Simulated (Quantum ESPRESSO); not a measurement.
```xyz
10
Lattice="0.0000 5.5974 5.5974 5.5974 0.0000 5.5974 5.5974 5.5974 0.0000" Properties=species:S:1:pos:R:3 pbc="T T T"
K      8.3961     8.3961     8.3961
K      2.7987     2.7987     2.7987
Na     5.5974     5.5974     5.5974
In     0.0000     0.0000     0.0000
Br     2.7001     5.5974     5.5974
Br     8.4947     5.5974     5.5974
Br     5.5974     2.7001     5.5974
Br     5.5974     8.4947     5.5974
Br     5.5974     5.5974     2.7001
Br     5.5974     5.5974     8.4947
```
Geometry: a computed entry of the Materials Project; it was not checked against measured cells. It is K2NaInBr6 in Fm-3m; whether this form has been observed was not checked. Stability against distortions was not tested.

A lattice sum over point charges, one formal value an element (K +1, Na +1, In +3, Br -1), with no Sternheimer factor, costs far less than a self-consistent run. Taken along the main axis of each site's self-consistent tensor, it gives:

```json
[
 {"site": "Br (atoms 5, 6, 7, 8, 9, 10)", "V along that axis, point charges (a.u.)": "0.039"}
]
```

Task: How do the values of a PBE PAW density (pw.x of a modified build of Quantum ESPRESSO, JTH datasets) with the all-electron reconstruction of Petrilli and co-workers compare?

Result: 
```csv
site,"Vzz, PAW (a.u.)",PAW over point charges
Br,2.703,68
```
  Cores are frozen. Against all-electron runs on small test molecules, this scheme's |Vzz| missed by −5 % on Br.
